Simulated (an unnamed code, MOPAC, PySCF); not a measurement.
Breaking a bond: OH, doublet.

- FCI = full CI/cc-pVDZ, frozen core run with the unnamed code
- UHF/cc-pVDZ (unnamed code)
- UMP2 = MP2 on UHF/cc-pVDZ, frozen core in the unnamed code
- UCCSD = CCSD on UHF/cc-pVDZ, frozen core (unnamed code)
- UCCSD(T) = CCSD(T) on UHF/cc-pVDZ, frozen core in the unnamed code
- CASSCF(7,5)/cc-pVDZ (unnamed code)
- MRCISD+Q = FIC MRCISD+Q on CASSCF(7,5)/cc-pVDZ, frozen core run with the unnamed code
- NEVPT2 = SC NEVPT2 on CASSCF(7,5)/cc-pVDZ, frozen core run with the unnamed code
- NEVPT4(SD) = FIC NEVPT4(SD) on CASSCF(7,5)/cc-pVDZ, frozen core run with the unnamed code
- UCCSDT = CCSDT on UHF/cc-pVDZ, frozen core run with the unnamed code
- UCCSDT(Q) = unnamed code with CCSDT(Q) on UHF/cc-pVDZ, frozen core
- UKS-PBE = unrestricted PBE/cc-pVDZ run with the unnamed code
- UKS-BLYP = unrestricted BLYP/cc-pVDZ (unnamed code)
- AM1, unrestricted, heats of formation (MOPAC)
- UKS-B3LYP/6-31G* = unrestricted B3LYP/6-31G*, spherical d in PySCF
- UHF/3-21G = unrestricted Hartree-Fock/3-21G (PySCF)
- UMP2/3-21G = unrestricted MP2 (frozen core)/3-21G (PySCF)
- UKS-B3LYP/3-21G = PySCF with unrestricted B3LYP/3-21G

Minimum and curvature come from a quartic fit to the scan points round the minimum, the wavenumber from the most abundant isotopes. The energy at the longest distance isn't given for restricted levels, nor where a curve turns over.

```tsv
method	R at the minimum / Å	force constant / mdyn Å⁻¹	E(3.88 Å) − E(min) / kJ/mol	harmonic wavenumber / cm⁻¹
FCI	0.980	7.65	394.9	3700
UHF	0.958	8.95	269.1	4000
UMP2	0.975	8.03	392.2	3790
UCCSD	0.978	7.75	391.4	3720
UCCSD(T)	0.980	7.66	394.0	3700
CASSCF(7,5)	0.982	7.29	336.3	3610
MRCISD+Q	0.980	7.65	393.1	3700
NEVPT2	0.981	7.66	401.0	3700
NEVPT4(SD)	0.980	7.67	393.4	3700
UCCSDT	0.980	7.64	394.2	3700
UCCSDT(Q)	0.980	7.65	394.7	3700
UKS-PBE	0.993	6.94	433.5	3520
UKS-BLYP	0.996	6.70	430.5	3460
AM1	0.949	7.29	464.6	3610
UKS-B3LYP/6-31G*	0.983	7.38	424.8	3630
UHF/3-21G	0.986	7.30	211.0	3620
UMP2/3-21G	1.006	6.38	304.5	3380
UKS-B3LYP/3-21G	1.018	5.95	382.0	3260
```

The unrestricted determinant behind UHF, UMP2, UCCSD, UCCSD(T), UCCSDT, UCCSDT(Q), UHF/3-21G, UMP2/3-21G is spin-contaminated at 1.32 to 3.88 Å (<S²> up to 1.8, against 0.75 for a pure doublet). The unrestricted determinant behind UKS-PBE, UKS-BLYP is spin-contaminated at 1.73 to 3.88 Å (<S²> up to 1.7, against 0.75 for a pure doublet). The unrestricted determinant behind UKS-B3LYP/6-31G*, UKS-B3LYP/3-21G is spin-contaminated at 1.59 to 3.88 Å (<S²> up to 1.8, against 0.75 for a pure doublet).
